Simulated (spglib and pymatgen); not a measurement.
**Li$_{15}$Si$_{4}$ structure problem**

Space group I-43d (No. 220); a = 10.5560 Å, b = 10.5560 Å, c = 10.5560 Å, α = 90.00°, β = 90.00°, γ = 90.00°

| atom | site | symmetry | x | y | z |
|---|---|---|---|---|---|
| Li | 48e | 1 | 0.0979 | 0.1272 | 0.2876 |
| Li | 12b | -4.. | 0.1250 | 0.5000 | 0.2500 |
| Si | 16c | .3. | 0.0427 | 0.0427 | 0.0427 |

Primitive lattice vectors (Å):
```
-5.2780   5.2780   5.2780
 5.2780  -5.2780   5.2780
 5.2780   5.2780  -5.2780
```

### Question
Compute the reciprocal basis b1, b2, b3 (a_i·b_j = 2π δ_ij).

### Answer
rows in 1/Å:
```
0.0000  0.5952  0.5952
0.5952  0.0000  0.5952
0.5952  0.5952  0.0000
```

Zone volume 0.4218 Å⁻³.

### Question
How many irreducible k-points remain of a Γ-centred 6×6×6 mesh, with time reversal?

### Answer
16 of 216.

Structure: Materials Project mp-569849, relaxed with DFT. By spglib and pymatgen, symprec 0.01 Å.
